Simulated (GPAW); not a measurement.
**STM contrast on 1T-ZnBrI monolayer**

Wanted: filled- and empty-state images of 1T-ZnBrI monolayer, with its work function.

Program: GPAW 26.7.0. Level of theory: GPAW, PAW setups; layer in a repeated cell with vacuum, relaxation of atoms and in-plane cell, in the first sound run; inputs show where later runs differ. Results are calculated unless marked as measured.

### Step 1. Starting point

The cell holds 3 atoms: 1 I, 1 Zn and 1 Br. Cell: a = 3.707 Å, b = 3.707 Å, c = 20.459 Å, α = 90.0°, β = 90.0°, γ = 120.0°. Vacuum lies along c.

### Step 2. Relaxation

Forces are removed first; all later runs use this geometry.

File run.py:

```python
import json
import numpy as np
from ase import Atoms
from ase.filters import FrechetCellFilter
from ase.optimize import BFGS
from gpaw import GPAW, PW

slab = Atoms(
    ['I', 'Zn', 'Br'],
    positions=[
        [1.85365, 1.07020, 9.00000],
        [0.00000, 0.00000, 10.42071],
        [-0.00000, 2.14041, 11.45912]],
    cell=[[3.7073, 0.0, 0.0], [-1.85365, 3.21061, 0.0], [0.0, 0.0, 20.4591]],
    pbc=[True, True, True])

slab.calc = GPAW(mode=PW(600), xc='PBE', kpts={'size': (9, 9, 1), 'gamma': True},
                 occupations={'name': 'fermi-dirac', 'width': 0.05}, nbands='160%',
                 convergence={'density': 1e-05}, maxiter=200,
                 symmetry={'tolerance': 1e-3}, txt='slab.txt')
result = {}
# The in-plane cell is free; stress needs a cell that repeats along all three vectors
path = []
opt = BFGS(FrechetCellFilter(slab, mask=[1, 1, 0, 0, 0, 1]), maxstep=0.2)
opt.attach(lambda: path.append((slab.get_potential_energy(), slab.positions.tolist(), slab.get_forces().tolist())))
result['relaxed'] = bool(opt.run(fmax=0.02, steps=45))
result['path'] = path
result['cell'] = slab.cell.tolist()
print('in-plane lattice', slab.cell.cellpar().round(4)[[0, 1, 5]])
energy = slab.get_potential_energy()
fermi = slab.calc.get_fermi_level()
v = slab.calc.get_electrostatic_potential().mean((0, 1)) - fermi
n = slab.calc.get_pseudo_density().mean((0, 1))
L = slab.cell[2, 2]
z = np.arange(len(v)) * L / len(v)
low, high = slab.positions[:, 2].min(), slab.positions[:, 2].max()
below, above = np.interp([low - 6.8, high + 6.8], z, v)
slopes = [np.interp(x, z, np.gradient(v, z)) for x in (low - 6.8, high + 6.8)]
eps = np.array([[slab.calc.get_eigenvalues(k, s) for k in range(len(slab.calc.get_ibz_k_points()))]
                for s in range(slab.calc.get_number_of_spins())]) - fermi
top, bottom = eps[eps < 0].max(), eps[eps > 0].min()
dipole = slab.get_dipole_moment()[2]
print(f'energy {energy:.4f} eV, Fermi level {fermi:.4f} eV, dipole {dipole:.5f} e A')
print(f'potential 6.8 A off the faces, from the Fermi level: lower {below:.4f} eV, upper {above:.4f} eV')
print(f'slope of the potential there: lower {slopes[0]:.5f}, upper {slopes[1]:.5f} eV/A')
print(f'nearest levels on the mesh: {top:.4f} and {bottom:.4f} eV')
print('magnetic moment', round(slab.get_magnetic_moment(), 3))
result.update(energy=energy, fermi=fermi, dipole=dipole, below=below, above=above, slopes=slopes, edges=[top, bottom],
              z=z.tolist(), v=v.tolist(), n=n.tolist(), positions=slab.positions.tolist(),
              forces=slab.get_forces(apply_constraint=False).tolist(), moments=slab.get_magnetic_moments().tolist())
json.dump(result, open('result.json', 'w'))
```

Run with:

```sh
OMP_NUM_THREADS=1 OPENBLAS_NUM_THREADS=1 python run.py
```

The program printed:

```text
Step          Energy          fmax
BFGS:    0       -4.419141        4.482639
BFGS:    1       -5.180664        3.203664
BFGS:    2       -6.057098        1.060686
BFGS:    3       -6.165761        0.426517
BFGS:    4       -6.180055        0.170247
BFGS:    5       -6.181302        0.110466
BFGS:    6       -6.182632        0.122956
BFGS:    7       -6.184458        0.107517
BFGS:    8       -6.185617        0.070250
BFGS:    9       -6.186098        0.078827
BFGS:   10       -6.186337        0.065297
BFGS:   11       -6.186598        0.055096
BFGS:   12       -6.186831        0.028873
BFGS:   13       -6.186921        0.009211
in-plane lattice [  3.9646   3.9646 120.    ]
energy -6.1869 eV, Fermi level -2.1472 eV, dipole -0.03739 e A
potential 6.8 A off the faces, from the Fermi level: lower 4.8885 eV, upper 4.9802 eV
slope of the potential there: lower -0.02441, upper -0.02437 eV/A
nearest levels on the mesh: -1.2070 and 1.0572 eV
magnetic moment 0.0
```

The job ended after 8.7 min (1 thread of Arm Neoverse V2, shared host; peak memory 0.45 GiB).

Numbers from this step:

| Item | Value |
| --- | --- |
| dipole along the normal | -0.03739 e·Å |
| levels nearest the Fermi level on the mesh | -1.207, 1.057 eV from the Fermi level |

Electrostatic potential energy of an electron (without an applied field's), less the Fermi level, planar mean against z:

```
z (Å)  electrostatic potential energy of an electron (without an applied field's), less the Fermi level, planar mean (eV)
  0.0                                                                                                                4.94
  0.5                                                                                                                4.92
  1.0                                                                                                                4.91
  1.5                                                                                                                4.90
  2.0                                                                                                                4.89
  2.5                                                                                                                4.87
  3.0                                                                                                                4.86
  3.5                                                                                                                4.85
  4.0                                                                                                                4.84
  4.5                                                                                                                4.82
  5.0                                                                                                                4.81
  5.5                                                                                                                4.80
  6.0                                                                                                                4.77
  6.5                                                                                                                4.69
  7.0                                                                                                                4.39
  7.5                                                                                                                3.13
  8.0                                                                                                               -1.96
  8.5                                                                                                               -14.0
  9.0                                                                                                               -12.6
  9.5                                                                                                               -3.13
 10.0                                                                                                               -4.11
 10.5                                                                                                               -6.00
 11.0                                                                                                               -2.82
 11.5                                                                                                               -8.13
 12.0                                                                                                               -9.14
 12.5                                                                                                               0.565
 13.0                                                                                                                4.15
 13.5                                                                                                                4.90
 14.0                                                                                                                5.05
 14.5                                                                                                                5.07
 15.0                                                                                                                5.07
 15.5                                                                                                                5.06
 16.0                                                                                                                5.04
 16.5                                                                                                                5.03
 17.0                                                                                                                5.02
 17.5                                                                                                                5.01
 18.0                                                                                                                4.99
 18.5                                                                                                                4.98
 19.0                                                                                                                4.97
 19.5                                                                                                                4.96
 20.0                                                                                                                4.95
```

Pseudo valence density, planar mean against z:

```
z (Å)  pseudo valence density, planar mean (e/Å³)
  5.0                                      4.8e-5
  5.5                                      2.1e-4
  6.0                                      9.4e-4
  6.5                                     0.00414
  7.0                                      0.0182
  7.5                                      0.0753
  8.0                                       0.234
  8.5                                       0.196
  9.0                                       0.257
  9.5                                       0.287
 10.0                                       0.558
 10.5                                       0.965
 11.0                                       0.331
 11.5                                       0.329
 12.0                                       0.291
 12.5                                       0.203
 13.0                                      0.0541
 13.5                                      0.0111
 14.0                                     0.00227
 14.5                                      4.7e-4
 15.0                                      1.0e-4
```

The relaxation lowered the energy of the cell by 1.77 eV (energies extrapolated to zero smearing; the optimiser's log prints free energies). The largest force left on a free atom is 0.0092 eV/Å.

(Part 1 of 2 ends here.)

[Logs are printed without paths, hosts, clocks, repeated set-up lines and the standing remarks that a program may print on its own settings, such as how far it seeks lower states.]

[Hosts, paths, dates, database ids (printed as entryN), source tags and the programs' standing remarks are cut or masked in the printed files.]
